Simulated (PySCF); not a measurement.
ClO3Re, charge +2, singlet, geometry from GFN2-xTB of the parent state (such geometries of metal compounds can be far from the true shape) (a state made from the parent by changing its charge) (core potentials on Re); PySCF with DF-PBE/def2-SVP.

PySCF was given this input:
```python
from pyscf import gto, scf, dft

mol = gto.Mole()
mol.atom = '''
    Re    0.16812656   -0.01347504   -0.11910118
    O     1.15972568    1.26571270    0.26276853
    O     0.90492451   -1.46700243    0.21226182
    O    -0.32992847    0.06225496   -1.70391054
    Cl   -1.55807447    0.12487682    1.10374294
'''
mol.basis = 'def2-svp'
mol.ecp = {'Re': 'def2-svp'}
mol.charge = 2
mol.verbose = 5
mol.build()

mf = dft.RKS(mol)
mf.xc = 'pbe'
mf = mf.density_fit(auxbasis='def2-universal-jkfit')
mf.kernel()
mf.analyze()
```

Q: What does PySCF print? Leave out banner, timings and long lists.

A: 
```
PySCF version 2.14.0

[INPUT] verbose = 5
[INPUT] max_memory = 4000
[INPUT] num. atoms = 5
[INPUT] num. electrons = 54
[INPUT] charge = 2
[INPUT] spin (= nelec alpha-beta = 2S) = 0
[INPUT] symmetry False subgroup None
[INPUT] Mole.unit = angstrom
[INPUT] Symbol           X                Y                Z      unit          X                Y                Z       unit  Magmom
[...]
[INPUT] ---------------- BASIS SET ----------------
[INPUT] l, kappa, [nprim/nctr], expnt,             c_1 c_2 ...
[INPUT] Re
[...]
                                12.324075         1.9371421121
[...]
                                6.350206          -0.76096056536
                                1.3311713455      0.53252276765
                                0.62659600547     0.5148304504
[...]
                                1.8487943286      0.18067495215
                                0.78702048429     0.45160766937
                                0.32069843172     0.432612362657
[...]
[INPUT] Cl
[...]
                                1571.7365221      0.014754727977
                                357.12065523      0.066679112875
                                100.25185935      0.17228924084
                                30.812727554      0.158837861
[...]
                                5.7045760975      0.60841752753
                                2.3508376809      0.54352153355
[...]
                                72.102015515      -0.063563355471
                                22.532680262      -0.24016428276
                                7.8991765444      -0.47798866557
                                2.8767268321      -0.38515850005
[...]
[INPUT] O
[...]
                                340.87010191      -0.03989003923
                                77.363135167      -0.17853911985
                                21.47964494       -0.46427684959
                                6.6589433124      -0.44309745172
[...]
                                3.863550544       0.23094120765
                                1.0480920883      0.51375311064
[...]
nuclear repulsion = 285.660841253077
number of shells = 38
number of NR pGTOs = 165
number of NR cGTOs = 92
basis = def2-svp
ecp = {'Re': 'def2-svp'}

******** <class 'pyscf.df.df_jk.DFRKS'> ********
method = DFRKS
initial guess = minao
damping factor = 0
level_shift factor = 0
DIIS = <class 'pyscf.scf.diis.CDIIS'>
diis_start_cycle = 1
diis_space = 8
diis_damp = 0
SCF conv_tol = 1e-09
SCF conv_tol_grad = None
[...]
SCF not converged.
Total Energy =                        -762.467390478755533
[...]
0 Re 5f-2       -0.00621  -0.00506
0 Re 5f-1       -0.05128  -0.04125
0 Re 5f+0        0.04390   0.03531
0 Re 5f+1       -0.00435   0.00025
0 Re 5f+2        0.05508   0.04427
0 Re 5f+3        0.01576   0.01280
1 O 1s          -0.00009   0.00003
1 O 2s           0.02165   0.00607
1 O 3s           0.14346   0.10890
1 O 2px         -0.03373  -0.00907
1 O 2py         -0.04413  -0.01188
1 O 2pz         -0.01348  -0.00364
1 O 3px         -0.08592  -0.06209
1 O 3py         -0.11695  -0.08563
1 O 3pz         -0.03811  -0.02851
1 O 3dxy         0.00131   0.02560
1 O 3dyz         0.00235   0.01202
1 O 3dz^2       -0.00043  -0.01327
1 O 3dxz         0.00105   0.00815
1 O 3dx2-y2     -0.00200  -0.00833
2 O 1s          -0.00009   0.00003
2 O 2s           0.02165   0.00607
2 O 3s           0.14313   0.10845
2 O 2px         -0.02495  -0.00671
2 O 2py          0.05007   0.01348
2 O 2pz         -0.01174  -0.00317
2 O 3px         -0.06301  -0.04551
2 O 3py          0.13196   0.09639
2 O 3pz         -0.03297  -0.02444
2 O 3dxy        -0.00050  -0.02096
2 O 3dyz        -0.00232  -0.01180
2 O 3dz^2       -0.00062  -0.01408
2 O 3dxz         0.00052   0.00498
2 O 3dx2-y2     -0.00235  -0.01744
3 O 1s          -0.00009   0.00003
3 O 2s           0.02165   0.00607
3 O 3s           0.14329   0.10867
3 O 2px          0.01762   0.00475
3 O 2py         -0.00265  -0.00071
3 O 2pz          0.05431   0.01461
3 O 3px          0.04970   0.03705
3 O 3py         -0.00711  -0.00517
3 O 3pz          0.14131   0.10287
3 O 3dxy        -0.00022  -0.00099
3 O 3dyz        -0.00034  -0.00265
3 O 3dz^2        0.00106   0.02740
3 O 3dxz         0.00312   0.01834
3 O 3dx2-y2      0.00108   0.00374
4 Cl 1s          0.00006   0.00002
4 Cl 2s          0.00033   0.00007
4 Cl 3s          0.00901   0.00309
4 Cl 4s          0.08984   0.07222
4 Cl 2px         0.00006   0.00004
4 Cl 2py        -0.00000  -0.00000
4 Cl 2pz        -0.00004  -0.00003
4 Cl 3px         0.02762   0.00753
4 Cl 3py        -0.00221  -0.00060
4 Cl 3pz        -0.01956  -0.00533
4 Cl 4px         0.07114   0.04350
4 Cl 4py        -0.00599  -0.00387
4 Cl 4pz        -0.05040  -0.03082
4 Cl 3dxy       -0.00167  -0.00206
4 Cl 3dyz        0.00118   0.00145
4 Cl 3dz^2      -0.00002  -0.00003
4 Cl 3dxz       -0.01380  -0.01698
4 Cl 3dx2-y2     0.00967   0.01189

WARN: System has nonzero charge 2; the dipole moment is origin-dependent.
Location of origin: [0. 0. 0.]

Dipole moment(X, Y, Z, Debye):  0.06737, -0.67463,  2.33248
```

Convergence was not reached.
